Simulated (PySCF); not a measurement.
Gas-phase reaction: 2 SiHCl + 3 F2 ⇌ 2 SiHF3 + 2 Cl

Method: PySCF energies plus ideal-gas RRHO corrections (1 bar). † marks an energy on the PBE0/def2-TZVP geometry and frequencies; other levels use their own. MP2 freezes the core. Open shells (unrestricted): Cl (multiplicity 2, electronic degeneracy 6); the rest are closed-shell singlets. Spin-orbit splitting is ignored; it lowers the true energy and changes the entropy of Cl. SiHCl: computed as isolated molecules; such fragments, hydroxides, amides, oligomers or adducts are transient or little studied in the gas. MP2 isn't extrapolated to the basis-set limit; its ΔH°(298 K) is -2267.3 kJ in def2-SVP and -2365.3 kJ in def2-TZVPP. The harmonic model lacks anharmonicity and excited electronic states, which grow with temperature; levels with a mode under 35 cm⁻¹ are left out.

ΔH° and ΔS° at 298 K: HF/def2-TZVP† -2572 kJ, -216 J/K; MP2/def2-TZVPP† -2365 kJ, -216 J/K; PBE/def2-SVP -1972 kJ, -214 J/K; PBE/def2-TZVP† -2064 kJ, -216 J/K.

### Question
With the heat capacities included, give log10 K (1 bar) at 1400, 1600, 1800, 2000, 2500 K from HF/def2-TZVP†, MP2/def2-TZVPP†, PBE/def2-SVP, PBE/def2-TZVP†.

### Answer
```
T (K)  HF/def2-TZVP†  MP2/def2-TZVPP†  PBE/def2-SVP  PBE/def2-TZVP†
-----  -------------  ---------------  ------------  --------------
1400            85.1             77.4          62.8            66.2
1600            73.2             66.5          53.7            56.6
1800            64.0             58.0          46.7            49.3
2000            56.6             51.2          41.1            43.4
2500            43.4             39.1          31.0            32.8
```
